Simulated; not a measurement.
One thermal frame of Si (diamond structure), cell Si64, with the crystal as the starting point [in the run: it stayed crystalline; mean temperature 311 K (target 300 K); density 2.25 g/cm³, volume +3 % from the start crystal's], 300 K, computed (plane waves, PAW) at several levels on the same positions and k-sampling (Γ only); no spin polarisation or spin-orbit coupling.

Warnings of the HSE06 run: stress exchange threshold loose, stress scf threshold loose. 

The frame comes from MD with PBE. The base level is PBE (cutoff 420 eV), whose static pressure on this k-sampling is -0.2 GPa. On the run's last frame a denser k-mesh moved the forces by 0.027 eV/Å rms, the static pressure by -0.69 GPa and the free energy by -102 meV/atom, which is about how far such values are converged. That check is the base level's; hybrids converge more slowly with the size of the cell. Differences between levels on one k-sampling err less than the absolute values. Cutoffs of the other levels: 500 eV for r2SCAN, the files' default (420 eV for most) otherwise. Volume per atom 20.71 Å³.

```json
[
 {"level": "PBE", "static pressure less the base's (GPa)": "0", "rms force change from the base (eV/Å)": "0", "gap at the supercell's Γ (eV)": "0.51", "cost": "(base)"},
 {"level": "r2SCAN", "static pressure less the base's (GPa)": "-1.3", "rms force change from the base (eV/Å)": "(withheld)", "gap at the supercell's Γ (eV)": "(withheld)", "cost": "(not compared)"},
 {"level": "HSE06", "static pressure less the base's (GPa)": "(withheld)", "rms force change from the base (eV/Å)": "0.05", "gap at the supercell's Γ (eV)": "(withheld)", "cost": "(not compared)"}
]
```

Task: What belongs in the gaps?

Result: 
- r2SCAN, rms force change from the base (eV/Å): 0.03
- r2SCAN, gap at the supercell's Γ (eV): 0.69
- HSE06, static pressure less the base's (GPa): -1.6
- HSE06, gap at the supercell's Γ (eV): 1.11

The program is a quantum-chemistry and plane-wave code.
